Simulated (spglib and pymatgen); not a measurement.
**Li$_{2}$CuSn$_{2}$ structure problem**

```yaml
crystal:
  lattice:
    - [-2.20324, 2.20324, 9.67031]
    - [2.20324, -2.20324, 9.67031]
    - [2.20324, 2.20324, -9.67031]
  atoms:
    - { symbol: Li, position: [0.82610, 0.82610, 0.00000] }
    - { symbol: Li, position: [0.57610, 0.07610, 0.50000] }
    - { symbol: Li, position: [0.92390, 0.42390, 0.50000] }
    - { symbol: Li, position: [0.17390, 0.17390, 0.00000] }
    - { symbol: Cu, position: [0.75000, 0.25000, 0.50000] }
    - { symbol: Cu, position: [0.00000, 0.00000, 0.00000] }
    - { symbol: Sn, position: [0.32336, 0.32336, 0.00000] }
    - { symbol: Sn, position: [0.07336, 0.57336, 0.50000] }
    - { symbol: Sn, position: [0.42664, 0.92664, 0.50000] }
    - { symbol: Sn, position: [0.67664, 0.67664, 0.00000] }
```

### Question
Compute the reciprocal basis b1, b2, b3 (a_i·b_j = 2π δ_ij).

### Answer
rows in 1/Å:
```
0.0000  1.4259  0.3249
1.4259  0.0000  0.3249
1.4259  1.4259  0.0000
```

Zone volume 1.321 Å⁻³.

### Question
Reduce the Γ-centred 12×12×12 Monkhorst–Pack mesh by symmetry and time reversal: how many points are left?

### Answer
163 of 1728.

### Question
Which high-symmetry points and path would a band plot use?

### Answer
This is not unique; one that fits is the path of Hinuma et al. (seekpath, lattice type tI2): Γ–X, X–P, P–N, N–Γ, Γ–M, M–S, S_0–Γ, X–R, G–M.

```csv
point,k1,k2,k3
Γ,0.0000,0.0000,0.0000
X,0.0000,0.0000,0.5000
P,0.2500,0.2500,0.2500
N,0.0000,0.5000,0.0000
M,0.5000,0.5000,-0.5000
S,0.2630,0.7370,-0.2630
S_0,-0.2630,0.2630,0.2630
R,-0.0260,0.0260,0.5000
G,0.5000,0.5000,-0.0260
```

Structure: Materials Project mp-1078460, relaxed with DFT. By spglib and pymatgen, symprec 0.01 Å.
